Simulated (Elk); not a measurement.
## VSb: a ladder in the k mesh

Wanted: the cheapest choice of the k mesh that holds the magnetic results of VSb.

Method: PBE; all-electron APW+lo, Dirac cores, scalar-relativistic bands, in Elk 11.2.3 (patched build).

### Step 1. Set-up

Symmetry: P6_3/mmc, No. 194, hexagonal system. The conventional cell has a = 4.140 Å, b = 4.140 Å, c = 5.591 Å, α = 90.00°, β = 90.00°, γ = 120.00°. V has 6 Sb at 2.77 Å and 2 V at 2.80 Å nearest. Sb has 6 V at 2.77 Å nearest. Farther neighbours are not listed.

The cell comes from a database of computed structures and need not be the stable phase.

### Step 2. Rung 1 (mesh 2×2×2), start ferro ++

The ladder starts at a coarse mesh; cost grows with the number of points.

Moments are seeded by fields in the spheres (the last three columns under atoms), set against the wanted direction and reduced each loop.

File elk.in:

```
tasks
  0

xctype
  20

rgkmax
  7.0

nempty
  12

swidth
  0.002

reducebf
  0.5

epsengy
  1e-05

maxscl
  100

lmaxi
  3

spinpol
  .true.

sppath
  './'

avec
  7.82357543182 0.00000000000 0.00000000000
  -3.91178771600 6.77541507236 0.00000000000
  0.00000000000 0.00000000000 10.56530569497

atoms
  2
  'V.in'
  2
  0.0000000000 0.0000000000 0.0000000000   0.000000 0.000000 -0.075000
  0.0000000000 0.0000000000 0.5000000000   0.000000 0.000000 -0.075000
  'Sb.in'
  2
  0.6666666700 0.3333333300 0.2500000000   0.000000 0.000000 0.000000
  0.3333333300 0.6666666700 0.7500000000   0.000000 0.000000 0.000000

ngridk
  2 2 2
```

The run is started by

```
> OMP_NUM_THREADS=2 elk
```

Numbers of over 12 decimals in the logs are rounded to 6 here.

The log of the run:

```text
Warning(gndstate): core states of species 2 leak from the muffin-tin :   0.7970003541E-03

--- INFO.OUT ---
┌─────────────────────────┐
│ Elk code version 11.2.3 │
└─────────────────────────┘

All units are atomic (Hartree, Bohr, etc.)

┌─────────────────────────────────────────────────┐
│ Ground-state run starting from atomic densities │
└─────────────────────────────────────────────────┘

Lattice vectors :
   7.823575432       0.000000000       0.000000000
  -3.911787716       6.775415072       0.000000000
   0.000000000       0.000000000       10.56530569

Species : 1 (V)
 parameters loaded from : V.in
 name : vanadium
 nuclear charge    :   -23.00000000
 electronic charge :    23.00000000
 atomic mass :    92860.67382
 muffin-tin radius :    2.400000000
 number of radial points in muffin-tin :    993
 inner part over the whole radius :   0.9920165687E-02
 number on inner part of muffin-tin    :    699
 approximate nuclear radius :   0.6897515165E-04
 number of mesh points to nuclear radius :    327
 atomic positions (lattice), magnetic fields (Cartesian) :
  1 :   0.00000000  0.00000000  0.00000000    0.00000000  0.00000000 -0.07500000
  2 :   0.00000000  0.00000000  0.50000000    0.00000000  0.00000000 -0.07500000

Species : 2 (Sb)
 parameters loaded from : Sb.in
 name : antimony
 nuclear charge    :   -51.00000000
 electronic charge :    51.00000000
 atomic mass :    221954.9021
 muffin-tin radius :    2.600000000
 number of radial points in muffin-tin :   1193
 inner part over the whole radius :   0.9886087340E-02
 number on inner part of muffin-tin    :    850
 approximate nuclear radius :   0.8886795689E-04
 number of mesh points to nuclear radius :    429
 atomic positions (lattice), magnetic fields (Cartesian) :
  1 :  -0.33333333  0.33333333  0.25000000    0.00000000  0.00000000  0.00000000
  2 :   0.33333333 -0.33333333 -0.25000000    0.00000000  0.00000000  0.00000000

Total number of atoms per unit cell :    4
Total muffin-tin volume :    263.0560249
 ratio of muffin-tin to unit cell volume :   0.4697048078

Spin treatment :
 spin-polarised
 global magnetic field (Cartesian) :    0.000000000       0.000000000       0.000000000
 collinear magnetisation in z-direction

Number of Bravais lattice symmetries :   24
Number of crystal symmetries         :   24
Crystal has inversion symmetry
Real symmetric eigensolver will be used

k-point grid :      2     2     2
k-point offset :    0.000000000       0.000000000       0.000000000
k-point set is reduced with full crystal symmetry group
Total number of k-points :        4

Muffin-tin radius times maximum |G+k| :    7.000000000
 using average radius
Maximum |G+k| for APW functions       :    2.800000000
Maximum (1/2)|G+k|²                   :    3.920000000
Maximum |G| for potential and density :    12.00000000
Constant for pseudocharge density :    8
 order of it for each species :   15  15
 order of it for pair densities of each species (exact exchange by exxq0 0: 15) :    9  11
Radial integration step length :    1

G-vector grid sizes :     30    30    42
Number of G-vectors :    16283

Maximum angular momentum used for
 APW functions            :    8
 outer part of muffin-tin :    6
 inner part of muffin-tin :    3

Number of empty states         :     48
Total number of valence states :    154
Total number of core states    :     92

Third-order local-orbitals added for an l without core states : T
Total number of local-orbitals :     66

Exchange-correlation functional :     20     0     0
 Perdew-Burke-Ernzerhof, Phys. Rev. Lett. 77, 3865 (1996)
 gradient requirement :    1
 generalised gradient approximation (GGA)

Smearing type :    3
 Fermi-Dirac
Smearing width :   0.2000000000E-02
Effective electronic temperature (K) :    631.5500496

Mixing type :    3
 Broyden mixing, J. Phys. A: Math. Gen. 17, L317 (1984)

Kohn-Sham potential initialised from atomic data

┌──────────────────────────────┐
│ Self-consistent loop started │
└──────────────────────────────┘

┌─────────────────┐
│ Loop number : 1 │
└─────────────────┘

Energies :
 Fermi                       :     0.149187
 sum of occupied eigenvalues :     -8968.6254183737
 electron kinetic            :      15600.132625180
 core electron kinetic       :      15140.720128706
 Coulomb                     :     -30034.308841687
 Coulomb potential           :     -23994.575574197
 nuclear-nuclear             :     -1624.0836902514
 electron-nuclear            :     -32864.923072862
 Hartree                     :      4454.6979214270
 Madelung                    :     -18037.021054588
 xc potential                :     -574.04381996672
 xc effective B-field        :    -0.125711
 external B-field            :      0.000000
 exchange                    :     -424.97202445956
 correlation                 :     -7.576522
 electron entropic           :    -0.24525559421671E-02
 total energy                :     -14866.727215568
 (external B-field energy excluded from total)

Density of states at Fermi energy :    204.9130143
 (states/Hartree/unit cell)

Estimated indirect band gap :   0.2445037685E-02
 from k-point 4 to k-point 2
Estimated direct band gap   :   0.1222774003E-01
 at k-point 2

Charges :
 core                        :    92.00000000
 valence                     :    56.00000000
 interstitial                :    6.468491084
 muffin-tins (core leakage)
  species : 1 (V)
   atom 1                    :    21.81740088     ( -0.2221816349E-06)
   atom 2                    :    21.81740088     ( -0.2221816349E-06)
  species : 2 (Sb)
   atom 1                    :    48.94835358     (  0.8316804762E-03)
   atom 2                    :    48.94835358     (  0.8316804762E-03)
 total in muffin-tins        :    141.5315089
 total calculated charge     :    147.9973432
 total charge                :    148.0000000
 error                       :   0.2656768186E-02

Moments :
 interstitial                :   0.3177866558
 muffin-tins
  species : 1 (V)
   atom 1                    :    1.782646993
   atom 2                    :    1.782646993
  species : 2 (Sb)
   atom 1                    :  -0.8989114526E-01
   atom 2                    :  -0.8989114526E-01
 total in muffin-tins        :    3.385511696
 total moment                :    3.703298352

[... earlier loops left out ...]

┌──────────────────┐
│ Loop number : 17 │
└──────────────────┘

Energies :
 Fermi                       :     0.281742
 sum of occupied eigenvalues :     -8953.9270231587
 electron kinetic            :      15601.750974902
 core electron kinetic       :      15140.143810396
 Coulomb                     :     -30035.144235659
 Coulomb potential           :     -23991.982518255
 nuclear-nuclear             :     -1624.0836902514
 electron-nuclear            :     -32868.875137151
 Hartree                     :      4457.8145917437
 Madelung                    :     -18039.152976531
 xc potential                :     -563.57020706122
 xc effective B-field        :    -0.125272
 external B-field            :      0.000000
 exchange                    :     -424.92403332497
 correlation                 :     -7.574999
 electron entropic           :    -0.16825557933304E-02
 total energy                :     -14865.893975689
 (external B-field energy excluded from total)

Density of states at Fermi energy :    128.9875444
 (states/Hartree/unit cell)

Estimated indirect band gap :   0.6524371468E-02
 from k-point 4 to k-point 2
Estimated direct band gap   :   0.1810312562E-01
 at k-point 2

Charges :
 core                        :    92.00000000
 valence                     :    56.00000000
 interstitial                :    6.517036417
 muffin-tins (core leakage)
  species : 1 (V)
   atom 1                    :    21.55529265     ( -0.2221824360E-06)
   atom 2                    :    21.55529265     ( -0.2221824360E-06)
  species : 2 (Sb)
   atom 1                    :    49.18618914     (  0.7970003541E-03)
   atom 2                    :    49.18618914     (  0.7970003541E-03)
 total in muffin-tins        :    141.4829636
 total calculated charge     :    147.9975427
 total charge                :    148.0000000
 error                       :   0.2457279752E-02

Moments :
 interstitial                :   0.5006671440
 muffin-tins
  species : 1 (V)
   atom 1                    :    1.704386740
   atom 2                    :    1.704386740
  species : 2 (Sb)
   atom 1                    :  -0.8194554991E-01
   atom 2                    :  -0.8194554991E-01
 total in muffin-tins        :    3.244882381
 total moment                :    3.745549525

┌──────────────────────────────┐
│ Self-consistent loop stopped │
└──────────────────────────────┘

Warning : core states of species 2 leak from the muffin-tin :   0.7970003541E-03

Wrote STATE.OUT
```

It took 42 s on 2 threads of Arm Neoverse V2, shared host; peak memory 0.25 GiB; 80 s of CPU time.

Spin moment in the muffin-tin sphere by atom:

| atom | spin moment in the muffin-tin sphere (μB) |
| --- | --- |
| V1 | 1.70 |
| V2 | 1.70 |
| Sb3 | -0.08 |
| Sb4 | -0.08 |

Numbers from this step:

```yaml
magnetization: 3.746 μB
final_state: ferromagnetic
```

After 17 cycles the largest moment stands at 1.70 μB.

### Step 3. Rung 1 (mesh 2×2×2), start antiferro +-

The second start gives the energy difference between the two end states, the quantity that is followed up the ladder.

elk.in: that of step 2 with these lines changed.

```diff
@@ -43,3 +43,3 @@
   0.0000000000 0.0000000000 0.0000000000   0.000000 0.000000 -0.075000
-  0.0000000000 0.0000000000 0.5000000000   0.000000 0.000000 -0.075000
+  0.0000000000 0.0000000000 0.5000000000   0.000000 0.000000 0.075000
   'Sb.in'
```

The run is started by

```
> OMP_NUM_THREADS=2 elk
```

The log of the run:

```text
Warning(gndstate): core states of species 2 leak from the muffin-tin :   0.7970608983E-03

--- INFO.OUT ---
┌─────────────────────────┐
│ Elk code version 11.2.3 │
└─────────────────────────┘

All units are atomic (Hartree, Bohr, etc.)

┌─────────────────────────────────────────────────┐
│ Ground-state run starting from atomic densities │
└─────────────────────────────────────────────────┘

Lattice vectors :
   7.823575432       0.000000000       0.000000000
  -3.911787716       6.775415072       0.000000000
   0.000000000       0.000000000       10.56530569

Species : 1 (V)
 muffin-tin radius :    2.400000000
 atomic positions (lattice), magnetic fields (Cartesian) :
  1 :   0.00000000  0.00000000  0.00000000    0.00000000  0.00000000 -0.07500000
  2 :   0.00000000  0.00000000  0.50000000    0.00000000  0.00000000  0.07500000

Species : 2 (Sb)
 muffin-tin radius :    2.600000000
 atomic positions (lattice), magnetic fields (Cartesian) :
  1 :  -0.33333333  0.33333333  0.25000000    0.00000000  0.00000000  0.00000000
  2 :   0.33333333 -0.33333333 -0.25000000    0.00000000  0.00000000  0.00000000

Total number of atoms per unit cell :    4
Total muffin-tin volume :    263.0560249
 ratio of muffin-tin to unit cell volume :   0.4697048078

Spin treatment :
 spin-polarised
 global magnetic field (Cartesian) :    0.000000000       0.000000000       0.000000000
 collinear magnetisation in z-direction

Number of Bravais lattice symmetries :   24
Number of crystal symmetries         :   24
Crystal has inversion symmetry
Real symmetric eigensolver will be used

k-point grid :      2     2     2
k-point offset :    0.000000000       0.000000000       0.000000000
k-point set is reduced with full crystal symmetry group
[...]
nuclear-nuclear             :     -1624.0836902514
 electron-nuclear            :     -32868.982190204
 Hartree                     :      4457.8943160097
 Madelung                    :     -18039.206339771
 xc potential                :     -563.57066819824
 xc effective B-field        :    -0.145319
 external B-field            :      0.000000
 exchange                    :     -424.94119138971
 correlation                 :     -7.573296
 electron entropic           :    -0.33656467067951E-02
 total energy                :     -14865.895801538
 (external B-field energy excluded from total)

Density of states at Fermi energy :    279.5625836
 (states/Hartree/unit cell)

Estimated indirect band gap :   0.2821541214E-02
 from k-point 4 to k-point 4
Estimated direct band gap   :   0.2821541214E-02
 at k-point 4

Charges :
 core                        :    92.00000000
 valence                     :    56.00000000
 interstitial                :    6.509574734
 muffin-tins (core leakage)
  species : 1 (V)
   atom 1                    :    21.55936615     ( -0.2221823472E-06)
   atom 2                    :    21.55936615     ( -0.2221823472E-06)
  species : 2 (Sb)
   atom 1                    :    49.18584648     (  0.7970608983E-03)
   atom 2                    :    49.18584648     (  0.7970608983E-03)
 total in muffin-tins        :    141.4904253
 total calculated charge     :    147.9975523
 total charge                :    148.0000000
 error                       :   0.2447718232E-02

Moments :
 interstitial                :   0.1097535194E-14
 muffin-tins
  species : 1 (V)
   atom 1                    :    1.859099113
   atom 2                    :   -1.859099113
  species : 2 (Sb)
   atom 1                    :  -0.3246313448E-21
   atom 2                    :  -0.3246313448E-21
 total in muffin-tins        :  -0.6492626896E-21
 total moment                :   0.1097534544E-14

┌──────────────────────────────┐
│ Self-consistent loop stopped │
└──────────────────────────────┘

Warning : core states of species 2 leak from the muffin-tin :   0.7970608983E-03

Wrote STATE.OUT
```

Run time: 44 s. Hardware: 2 threads; peak memory 0.25 GiB; 84 s of CPU time.

Spin moment in the muffin-tin sphere by atom:

| atom | spin moment in the muffin-tin sphere (μB) |
| --- | --- |
| V1 | 1.86 |
| V2 | -1.86 |
| Sb3 | 0.00 |
| Sb4 | 0.00 |

Read from the output:

| Property | Result |
| --- | --- |
| magnetization | 0 μB |
| final state | antiferromagnetic |

This start lies -24.8 meV a seeded atom from the first; its largest moment is 1.86 μB.

### Step 4. Rung 2 (mesh 4×4×2), start ferro ++

elk.in: that of step 3 with these lines changed.

```diff
@@ -43,3 +43,3 @@
   0.0000000000 0.0000000000 0.0000000000   0.000000 0.000000 -0.075000
-  0.0000000000 0.0000000000 0.5000000000   0.000000 0.000000 0.075000
+  0.0000000000 0.0000000000 0.5000000000   0.000000 0.000000 -0.075000
   'Sb.in'
@@ -50,2 +50,2 @@
 ngridk
-  2 2 2
+  4 4 2
```

The run is started by

```
> OMP_NUM_THREADS=2 elk
```

The log of the run:

```text
Warning(gndstate): core states of species 2 leak from the muffin-tin :   0.7971771267E-03

--- INFO.OUT ---
┌─────────────────────────┐
│ Elk code version 11.2.3 │
└─────────────────────────┘

All units are atomic (Hartree, Bohr, etc.)

┌─────────────────────────────────────────────────┐
│ Ground-state run starting from atomic densities │
└─────────────────────────────────────────────────┘

Lattice vectors :
   7.823575432       0.000000000       0.000000000
  -3.911787716       6.775415072       0.000000000
[...]
error                       :   0.2419929106E-02

Moments :
 interstitial                :   0.3922204372
 muffin-tins
  species : 1 (V)
   atom 1                    :    1.478134210
   atom 2                    :    1.478134210
  species : 2 (Sb)
   atom 1                    :  -0.9628215335E-01
   atom 2                    :  -0.9628215335E-01
 total in muffin-tins        :    2.763704114
 total moment                :    3.155924551

┌──────────────────────────────┐
│ Self-consistent loop stopped │
└──────────────────────────────┘

Warning : core states of species 2 leak from the muffin-tin :   0.7971771267E-03

Wrote STATE.OUT

[key lines of the parts left out:]
total energy                :     -14865.908384261
```

Wall time 86 s (2 threads); peak memory 0.25 GiB; 2.7 min of CPU time.

Read from the output:

| Property | Result |
| --- | --- |
| magnetization | 3.156 μB |
| final state | ferromagnetic |
| largest moment | 1.478 μB |

The largest moment moves by -0.23 μB from rung 1, at 2.0 times its CPU time.

### Step 5. Rung 2 (mesh 4×4×2), start antiferro +-

elk.in: that of step 4 with these lines changed.

```diff
@@ -43,3 +43,3 @@
   0.0000000000 0.0000000000 0.0000000000   0.000000 0.000000 -0.075000
-  0.0000000000 0.0000000000 0.5000000000   0.000000 0.000000 -0.075000
+  0.0000000000 0.0000000000 0.5000000000   0.000000 0.000000 0.075000
   'Sb.in'
```

The run is started by

```
> OMP_NUM_THREADS=2 elk
```

The log of the run:

```text
Warning(gndstate): core states of species 2 leak from the muffin-tin :   0.7970078252E-03

--- INFO.OUT ---
┌─────────────────────────┐
│ Elk code version 11.2.3 │
└─────────────────────────┘

All units are atomic (Hartree, Bohr, etc.)

┌─────────────────────────────────────────────────┐
│ Ground-state run starting from atomic densities │
└─────────────────────────────────────────────────┘

Lattice vectors :
   7.823575432       0.000000000       0.000000000
  -3.911787716       6.775415072       0.000000000
[...]
error                       :   0.2426342651E-02

Moments :
 interstitial                :   0.1813488594E-14
 muffin-tins
  species : 1 (V)
   atom 1                    :    1.759012233
   atom 2                    :   -1.759012233
  species : 2 (Sb)
   atom 1                    :  -0.9697462276E-21
   atom 2                    :  -0.9697462276E-21
 total in muffin-tins        :  -0.1939492455E-20
 total moment                :   0.1813486655E-14

┌──────────────────────────────┐
│ Self-consistent loop stopped │
└──────────────────────────────┘

Warning : core states of species 2 leak from the muffin-tin :   0.7970078252E-03

Wrote STATE.OUT

[key lines of the parts left out:]
total energy                :     -14865.906917908
```

Run time: 96 s. Hardware: 2 threads; peak memory 0.25 GiB; 3 min of CPU time.

This step gave:

```
magnetization  : 0 μB
final state    : antiferromagnetic
largest moment : 1.759 μB
```

This start lies +20.0 meV a seeded atom from the first, a change of +44.8 meV since rung 1; its largest moment is 1.76 μB.

### Step 6. Rung 3 (mesh 4×4×4), start ferro ++

elk.in: that of step 5 with these lines changed.

```diff
@@ -43,3 +43,3 @@
   0.0000000000 0.0000000000 0.0000000000   0.000000 0.000000 -0.075000
-  0.0000000000 0.0000000000 0.5000000000   0.000000 0.000000 0.075000
+  0.0000000000 0.0000000000 0.5000000000   0.000000 0.000000 -0.075000
   'Sb.in'
@@ -50,2 +50,2 @@
 ngridk
-  4 4 2
+  4 4 4
```

The run is started by

```
> OMP_NUM_THREADS=2 elk
```

The log of the run:

```text
Warning(gndstate): core states of species 2 leak from the muffin-tin :   0.7971483216E-03

--- INFO.OUT ---
┌─────────────────────────┐
│ Elk code version 11.2.3 │
└─────────────────────────┘

All units are atomic (Hartree, Bohr, etc.)

┌─────────────────────────────────────────────────┐
│ Ground-state run starting from atomic densities │
└─────────────────────────────────────────────────┘

Lattice vectors :
   7.823575432       0.000000000       0.000000000
  -3.911787716       6.775415072       0.000000000
[...]
error                       :   0.2417598059E-02

Moments :
 interstitial                :   0.3168854494
 muffin-tins
  species : 1 (V)
   atom 1                    :    1.262340745
   atom 2                    :    1.262340745
  species : 2 (Sb)
   atom 1                    :  -0.7999857884E-01
   atom 2                    :  -0.7999857884E-01
 total in muffin-tins        :    2.364684331
 total moment                :    2.681569781

┌──────────────────────────────┐
│ Self-consistent loop stopped │
└──────────────────────────────┘

Warning : core states of species 2 leak from the muffin-tin :   0.7971483216E-03

Wrote STATE.OUT

[key lines of the parts left out:]
total energy                :     -14865.908771048
```

It took 2.3 min on 2 threads; peak memory 0.26 GiB.

Numbers from this step:

| Property | Result |
| --- | --- |
| magnetization | 2.682 μB |
| final state | ferromagnetic |
| largest moment | 1.262 μB |

The largest moment moves by -0.22 μB from rung 2, at 1.7 times its CPU time.

(Continued in part 2 of 2.)

[Logs and program files are shortened in this print: banners, set-up blocks, solver, clock and traceback lines can be left out without a mark of their own.]

[Logs are printed without paths, hosts, clocks, repeated set-up lines and the standing remarks that a program may print on its own settings, such as how far it seeks lower states.]

[Hosts, paths, dates, database ids (printed as entryN), source tags and the programs' standing remarks are cut or masked in the printed files.]

[Where a cell is said to come from a database of computed structures, the database is the Materials Project.]
